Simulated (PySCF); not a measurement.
B(H)(Br)(Et), C2H6BBr, SMILES CCBBr (PBE0/def2-SVP optimised geometry):

```
10

B      0.327     0.863     0.000
H      1.535     0.863     0.000
Br    -0.489     2.593     0.000
C     -0.533    -0.433    -0.066
C      0.122    -1.702     0.473
H     -0.723    -0.545    -1.156
H     -1.535    -0.271     0.366
H      0.281    -1.640     1.561
H      1.106    -1.877     0.011
H     -0.496    -2.593     0.285
```

Level of theory: PySCF with PBE0/def2-TZVP.

**Question.** What are the frontier orbital energies and the dipole moment?

**Answer.** HOMO-2 -9.54 eV, HOMO-1 -8.85 eV, HOMO -7.95 eV, LUMO -1.42 eV, LUMO+1 1.06 eV; dipole moment 1.46 D.

On the same geometry PySCF with PBE/def2-TZVP gives HOMO-2 -8.13 eV, HOMO-1 -7.63 eV, HOMO -6.67 eV, LUMO -2.38 eV, LUMO+1 0.32 eV; dipole moment 1.35 D.

Meta-Löwdin charges at PBE0/def2-TZVP: B1 0.08, H2 0.02, Br3 -0.07, C4 -0.31, C5 -0.33, H6 0.14, H7 0.13, H8 0.11, H9 0.11, H10 0.12.
